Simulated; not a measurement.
A set of related cells and their step of the vacuum level across the slab (top less bottom).

Cell A: a slab of TaN (rock salt, Fm-3m) cut along (100), 41 atoms, square cell of 6.25 Å (39.0 Å²), symmetry Pmm2 within 0.02 Å, 10.7 Å thick under 16 Å of vacuum, in-plane vectors held at the crystal's; planes from bottom to top: Ta4N4 × 5 | O; added, foreign or displaced atoms, above the top plane: O bound to 2 Ta at 2.02 Å; partly filled levels (a metallic host or states in the gap) with PBE; spin state with PBE: run without spin, k-point mesh 4×4×1.
```
CELL_PARAMETERS angstrom
      6.24556     0.00000     0.00000
      0.00000     6.24556     0.00000
      0.00000     0.00000    26.31214
ATOMIC_POSITIONS crystal
  Ta 0.99840 0.00821 0.30930
  Ta 0.99840 0.49179 0.30930
  N  0.24734 0.25000 0.29203
  N  0.24693 0.75000 0.30177
  Ta 0.49752 0.01266 0.30948
  Ta 0.49752 0.48734 0.30948
  N  0.74847 0.25000 0.29236
  N  0.74930 0.75000 0.30205
  N  0.99803 0.02485 0.38716
  Ta 0.26962 0.25000 0.38371
  N  0.99803 0.47515 0.38716
  Ta 0.22550 0.75000 0.38819
  N  0.49817 0.97366 0.39028
  Ta 0.72640 0.25000 0.38388
  N  0.49817 0.52634 0.39028
  Ta 0.77092 0.75000 0.38823
  Ta 0.99814 0.98305 0.47014
  Ta 0.99814 0.51695 0.47014
  N  0.23137 0.25000 0.46458
  N  0.26377 0.75000 0.47576
  Ta 0.49796 0.01726 0.47385
  Ta 0.49796 0.48274 0.47385
  N  0.76488 0.25000 0.46477
  N  0.73234 0.75000 0.47581
  N  0.99789 0.00542 0.55306
  Ta 0.25752 0.25000 0.54840
  N  0.99789 0.49458 0.55306
  Ta 0.25351 0.75000 0.56153
  N  0.49778 0.00296 0.56472
  Ta 0.73810 0.25000 0.54853
  N  0.49778 0.49704 0.56472
  Ta 0.74222 0.75000 0.56149
  Ta 0.99790 0.97999 0.63261
  Ta 0.99790 0.52001 0.63261
  N  0.22638 0.25000 0.62935
  N  0.25855 0.75000 0.65352
  Ta 0.49783 0.01256 0.64640
  Ta 0.49783 0.48744 0.64640
  N  0.76946 0.25000 0.62943
  N  0.73715 0.75000 0.65351
  O  0.49768 0.25000 0.69844
```

Cell B: a slab of TaN (rock salt, Fm-3m) cut along (100), 21 atoms, square cell of 4.42 Å (19.5 Å²), symmetry Cmm2 within 0.02 Å, 10.6 Å thick under 16 Å of vacuum, in-plane vectors held at the crystal's; planes from bottom to top: Ta2N2 × 5 | O; added, foreign or displaced atoms, above the top plane: O bound to 2 Ta at 2.00 Å; partly filled levels (a metallic host or states in the gap) with PBE; spin state with PBE: run without spin, k-point mesh 7×7×1.
```
CELL_PARAMETERS angstrom
      4.41628     0.00000     0.00000
      0.00000     4.41628     0.00000
      0.00000     0.00000    26.31214
ATOMIC_POSITIONS crystal
  N  0.99373 0.50627 0.29508
  Ta 0.99788 0.00603 0.30976
  Ta 0.49397 0.50212 0.30976
  N  0.49818 0.00182 0.29511
  Ta 0.01571 0.48429 0.38468
  N  0.97466 0.98270 0.39000
  Ta 0.47623 0.02377 0.38473
  N  0.51730 0.52534 0.39000
  N  0.00655 0.49345 0.46743
  Ta 0.98651 0.99459 0.47628
  Ta 0.50541 0.51349 0.47628
  N  0.48530 0.01470 0.46753
  Ta 0.96844 0.53156 0.55335
  N  0.02098 0.02894 0.56163
  Ta 0.52356 0.97644 0.55349
  N  0.47106 0.47902 0.56163
  N  0.96262 0.53738 0.63530
  Ta 0.02433 0.03179 0.64381
  Ta 0.46821 0.47567 0.64381
  N  0.53010 0.96990 0.63545
  O  0.24593 0.25407 0.69854
```

Cell C: a slab of TaN (rock salt, Fm-3m) cut along (100), 11 atoms, square cell of 3.12 Å (9.8 Å²), symmetry Pmm2 within 0.02 Å, 10.9 Å thick under 15 Å of vacuum, in-plane vectors held at the crystal's; planes from bottom to top: TaN × 4 | N | Ta | O; added, foreign or displaced atoms, above the top plane: O bound to 2 Ta at 1.98 Å; partly filled levels (a metallic host or states in the gap) with PBE; spin state with PBE: run without spin, k-point mesh 10×10×1.
```xyz
11
Lattice="3.1228 0.0000 0.0000 0.0000 3.1228 0.0000 0.0000 0.0000 26.3121" Properties=species:S:1:pos:R:3 pbc="T T T"
Ta    -0.0468     0.0000     8.0499
N      1.5145     1.5614     7.6693
N     -0.0474     0.0000    10.1890
Ta     1.5141     1.5614    10.0134
Ta    -0.0473     0.0000    12.4930
N      1.5141     1.5614    12.2180
N     -0.0475     0.0000    14.7735
Ta     1.5140     1.5614    14.5383
Ta    -0.0475     0.0000    17.3448
N      1.5138     1.5614    16.6181
O      3.0752     1.5614    18.5676
```

Plane-wave PAW calculations with the program, its PAW set soft_1, cutoff 420 eV, 500 eV for r2SCAN. The structures are at rest with PBE, within the held lattices; other levels are single points on them. HSE06 runs on coarser k-point meshes. Some cells are metallic or hold partly filled levels, where a hybrid on a coarse mesh is less sure. Neutral cells; Fermi-Dirac smearing of at most 0.05 eV in the solids, energies taken to zero width. The lattices are those relaxed with PBE, so at other levels the solids can be strained, which adds to the spread. Larger cells are relaxed from a start prepared with the learned potential CHGNet, on a coarser mesh till forces fall under 0.03 eV/Å, which some starts already meet. No structure search was made; lower ones may exist. Spin-orbit coupling is left out. No correction for cell size. A dispersion term ran beside these levels; it doesn't touch the electrons. The step measures the slab's dipole per area along the normal.

Task: What does HSE06 give for the step of the vacuum level across the slab (top less bottom) of each cell (eV)?

Result: 
| cell | HSE06 |
|---|---|
| A | 1.24 |
| B | 1.73 |
| C | 3.15 |

With HSE06 the value is lowest for A and highest for C.

Task: How do the other levels compare?

Result: 
```tsv
system	PBE	r2SCAN
A	1.14	1.23
B	1.66	1.77
C	2.97	3.17
```

With PBE the value is lowest for A and highest for C. With r2SCAN the value is lowest for A and highest for C.
